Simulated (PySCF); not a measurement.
Gas-phase reaction: 4 HF + CH4 → CF4 + 4 H2

Computed with PySCF and rigid-rotor harmonic-oscillator thermochemistry at 1 bar. Table values come from the NASA 1993 polynomials. † marks an energy on the PBE0/def2-TZVP geometry and frequencies; other levels use their own. CCSD(T) freezes the core. 6-31G* has spherical d functions here. All species are closed-shell singlets. CCSD(T) isn't extrapolated to the basis-set limit; its ΔH°(298 K) is 144.8 kJ in def2-SVP and 220.7 kJ in def2-TZVPP. The harmonic model lacks anharmonicity and excited electronic states, which grow with temperature; levels with a mode under 35 cm⁻¹ are left out.

```json
[
 {"level": "table", "ΔH°(298 K), kJ": "231.7", "minus table": "-", "ΔG°(1600 K), kJ": "345.5"},
 {"level": "BLYP/def2-TZVP†", "ΔH°(298 K), kJ": "170.9", "minus table": "-60.8", "ΔG°(1600 K), kJ": "284.2"},
 {"level": "CCSD(T)/def2-SVP†", "ΔH°(298 K), kJ": "144.8", "minus table": "-86.9", "ΔG°(1600 K), kJ": "258.1"},
 {"level": "CCSD(T)/def2-TZVPP†", "ΔH°(298 K), kJ": "220.7", "minus table": "-11.0", "ΔG°(1600 K), kJ": "334.0"},
 {"level": "HF/6-31G*", "ΔH°(298 K), kJ": "66.5", "minus table": "-165.2", "ΔG°(1600 K), kJ": "185.3"},
 {"level": "M06-2X/def2-TZVP†", "ΔH°(298 K), kJ": "164.2", "minus table": "-67.5", "ΔG°(1600 K), kJ": "277.5"},
 {"level": "PBE/def2-SVP", "ΔH°(298 K), kJ": "51.1", "minus table": "-180.6", "ΔG°(1600 K), kJ": "161.6"},
 {"level": "PBE0/def2-TZVP", "ΔH°(298 K), kJ": "187.4", "minus table": "-44.3", "ΔG°(1600 K), kJ": "300.7"},
 {"level": "LDA/def2-TZVP†", "ΔH°(298 K), kJ": "140.4", "minus table": "-91.3", "ΔG°(1600 K), kJ": "253.7"}
]
```
